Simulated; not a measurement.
Energy landscape of H2Na, doublet: collinear Na-H-H surface. Scanned: Na-H distance and H-H distance.

Method: CCSDT on UHF/cc-pVTZ, frozen core.

Energy in eV above the lowest grid point; x is the Na-H distance (Å), y the H-H distance (Å).

```
|@@@@@@@@@@@xx|
|@@@@@@@@@@@@@|
|@@@@@@@@@@@@@|
|@%%%%%%%%%%%%|
|%##**********|
|#*++=========|
|*+==---------|
|+--:::::.....|
|=-:.......   |
|-:...        |
|-:..         |
|-:..         |
|=-::.........|
```
Scale: ten equal steps from 0.0 (start of ' ') to 2.9 (end of '@'), in the order ' .:-=+*#%@'; x runs from 1.61 to 5.48, y from 0.630 (bottom) to 2.15 (top).

Values above 3 eV are shown as the top step.

Where are the minima of this surface on the grid?

Points that lie below all their neighbours on the grid (none is named beside a point without a result): x = 5.48, y = 0.76 on the edge of the grid (0.000 eV).
